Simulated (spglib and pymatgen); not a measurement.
Simulated powder pattern, Cu Kα, λ = 1.54184 Å (kinematic, ideal powder, no thermal factors, no anomalous dispersion; the 14 strongest lines at most, above 1 %, up to 2θ = 90°):

```json
[
 {"2θ (°)": "18.35", "I/Imax (%)": "74"},
 {"2θ (°)": "19.53", "I/Imax (%)": "54"},
 {"2θ (°)": "20.81", "I/Imax (%)": "95"},
 {"2θ (°)": "31.16", "I/Imax (%)": "42"},
 {"2θ (°)": "32.08", "I/Imax (%)": "84"},
 {"2θ (°)": "32.72", "I/Imax (%)": "39"},
 {"2θ (°)": "34.25", "I/Imax (%)": "64"},
 {"2θ (°)": "34.33", "I/Imax (%)": "63"},
 {"2θ (°)": "34.95", "I/Imax (%)": "100"},
 {"2θ (°)": "38.39", "I/Imax (%)": "68"},
 {"2θ (°)": "38.53", "I/Imax (%)": "71"},
 {"2θ (°)": "39.13", "I/Imax (%)": "46"},
 {"2θ (°)": "40.42", "I/Imax (%)": "59"},
 {"2θ (°)": "48.82", "I/Imax (%)": "48"}
]
```

Problem. Which structure gives this pattern?
A) YN, Fm-3m (No. 225), a = b = c = 4.8967 Å, α = β = γ = 90.00°
B) YGe, Cmcm (No. 63), a = 4.2826 Å, b = 10.7244 Å, c = 3.9546 Å, α = β = γ = 90.00°
C) Y3Ge4, Cmcm (No. 63), a = 4.0723 Å, b = 10.6667 Å, c = 14.2658 Å, α = β = γ = 90.00°
D) Y3Os, Pnma (No. 62), a = 7.4040 Å, b = 9.0886 Å, c = 6.3856 Å, α = β = γ = 90.00°

Solution. D, Y3Os, Pnma (No. 62), a = 7.4040 Å, b = 9.0886 Å, c = 6.3856 Å, α = β = γ = 90.00°

Other candidates: Y3Ge4, DFT-relaxed, Materials Project mp-17381; YN, DFT-relaxed, Materials Project mp-2114; YGe, DFT-relaxed, Materials Project mp-9971.

Structure: Materials Project mp-1188757, relaxed with DFT. By spglib and pymatgen, symprec 0.01 Å.
